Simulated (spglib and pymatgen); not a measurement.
## Tb2Ru2O7 structure problem

Space group Fd-3m, origin choice 1 (No. 227); a = b = c = 10.1803 Å, α = β = γ = 90.00°

```tsv
atom	site	symmetry	x	y	z
Tb	16c	.-3m	0.1250	0.1250	0.1250
Ru	16d	.-3m	0.6250	0.6250	0.6250
O	8a	-43m	0.0000	0.0000	0.0000
O	48f	2.mm	0.0000	0.0000	0.2885
```

**Question.** With the formal charges Tb +3, Ru +4, O -2, give the electrostatic site potentials and the Ewald energy per formula unit.

**Answer.** Ewald energy -435.91 eV per Tb2Ru2O7 (-42059 kJ/mol). Potentials: Tb (16c) -31.96 V, Ru (16d) -43.74 V, O (8a) 22.05 V, O (48f) 23.84 V (zero of potential: the cell average). This is the point-charge term alone, without repulsion, polarisation or covalency.

The structure is the DFT-relaxed one (GGA, GGA+U or r2SCAN) of Materials Project entry mp-15161. Analysis: spglib and pymatgen, 0.01 Å.
